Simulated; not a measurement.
Worked example: self-consistent single point of the (100) slab of GeO2 (cut from a parent of space group no. 136; 12 atoms in the cell) in the unnamed code.

Method: PBE (plane waves, PAW; the unnamed code).

```xyz
12
Lattice="4.4220 0.0000 0.0000 0.0000 2.8743 0.0000 0.0000 0.0000 22.3488" Properties=species:S:1:pos:R:3 pbc="T T T"
Ge     0.0000     0.0000    10.0689
Ge     2.2110     1.4371     7.8579
O      1.3531     0.0000     7.0000
O      0.8579     1.4371     9.2110
O      3.5641     1.4371    10.9268
O      3.0689     0.0000     8.7158
Ge     0.0000     0.0000    14.4909
Ge     2.2110     1.4371    12.2799
O      1.3531     0.0000    11.4220
O      0.8579     1.4371    13.6330
O      3.5641     1.4371    15.3488
O      3.0689     0.0000    13.1378
```

Reference input (self-consistent single point, DFT, PBE, plane waves, default PAW files): basis.ecutwfc = 420 eV; kpoints.mp_grid.grid = 3 6 1; hamiltonian.xc = pbe; hamiltonian.pseudopotentials = {kind: paw} (the program's default PAW files); scf.occupations.method = fermi_dirac; scf.occupations.width = 0.05 eV. This run's input differs from it in these lines:

Input for the unnamed code:
```diff
@@ -20,3 +20,3 @@
 basis:
-  ecutwfc: 420.0 eV
+  ecutwfc: 295.0 eV
 kpoints:
```

The program printed (abridged):

```
SCF iter   1: F=—  HF=-21711.904682 eV  |F-HF|=—  |Δ(HF+E_count)|=         —  Δρ=1.50e-2  dr2=1.71e-1  ethr=1.77e-3  ⟨swp⟩=7.9  Hψ=2093  notcnv=0  defer=17
all-band conjugate gradients solve this SCF's bands
preconditioner: auto → Resta (q_TF=auto, 2.308 Å⁻¹)
SCF iter   2: F=—  HF=-21711.864064 eV  |F-HF|=—  |Δ(HF+E_count)|=   4.06e-2  Δρ=5.94e-3  dr2=2.95e-2  ethr=1.64e-4  ⟨swp⟩=2.1  Hψ=1055  notcnv=0  defer=60
   [... lines left out ...]
SCF iter   5: F=—  HF=-21711.876004 eV  |F-HF|=—  |Δ(HF+E_count)|=   6.35e-4  Δρ=2.93e-4  dr2=1.61e-4  ethr=5.12e-6  ⟨swp⟩=2.0  Hψ=659  notcnv=0  defer=60
SCF iter   6: F=—  HF=-21711.876002 eV  |F-HF|=—  |Δ(HF+E_count)|=   1.45e-6  Δρ=6.34e-5  dr2=6.30e-6  ethr=1.55e-7  ⟨swp⟩=2.4  Hψ=725  notcnv=0  defer=60
SCF iter   7: F=—  HF=-21711.876133 eV  |F-HF|=—  |Δ(HF+E_count)|=   1.31e-4  Δρ=2.69e-5  dr2=1.70e-6  ethr=6.06e-9  ⟨swp⟩=2.8  Hψ=978  notcnv=0  defer=60
SCF iter   8: F=-21711.876134 eV  HF=-21711.876133 eV  |F-HF|=1.75e-7  |Δ(HF+E_count)|=   6.74e-7  Δρ=6.65e-6  dr2=8.43e-8  ethr=9.62e-11  ⟨swp⟩=15.1  Hψ=3091  notcnv=0
SCF 1 converged in 8 iterations: F = -21711.876134 eV  dr2 = 8.43e-8
Free energy (F): -21711.876134 eV
Internal energy: -21711.876134 eV  (E = F + TS)
E sigma→0 (E₀):  -21711.876134 eV
Fermi energy:    0.176667 eV
--- Forces (eV/Å), atoms counted from 1 ---
  atom   1  Ge     0.41339576     0.00000000    -0.02008504
  atom   2  Ge    -3.19961753     0.00000000    -0.43469875
  atom   3  O      1.61885030     0.00000000    -0.30159383
  atom   4  O      0.02603491     0.00000000     0.14047965
  atom   5  O     -0.17862751     0.00000000     0.04066151
  atom   6  O      1.31989652     0.00000000    -0.01482587
  atom   7  Ge    -3.19961753     0.00000000     0.43469875
  atom   8  Ge     0.41339576     0.00000000     0.02008504
  atom   9  O     -0.17862751     0.00000000    -0.04066151
   [... lines left out ...]
  atom  12  O      0.02603491     0.00000000    -0.14047965
--- Stress (GPa, compression-positive) ---
        2.379821       0.000000      -0.000000
        0.000000      -0.677413       0.000000
       -0.000000       0.000000       2.843593
  P = ⅓ Tr σ = 1.5153 GPa (15.153 kbar)
  The stress holds the Pulay correction. Without it, at fixed plane waves, as pw.x and ABINIT print it: P = -14.8404 GPa
```

The run converged in 8 iterations. Against the reference run the free energy rises by 384 meV/atom, the largest force hardly changes (3.237 to 3.229 eV/Å) and the gap on the mesh goes from 1.882 to 1.832 eV.

The starting cell has typed, rounded lattice constants, without a prior relaxation at this level. The slab is cut from that crystal, and its faces are unrelaxed. Its lattice was rescaled by up to half a per cent. Spin polarisation is off, though cut faces can carry moments; a gap of a slab can lie between surface states. Forces in this geometry exceed 1 eV/Å. The cutoff lies below the one recommended for these files.
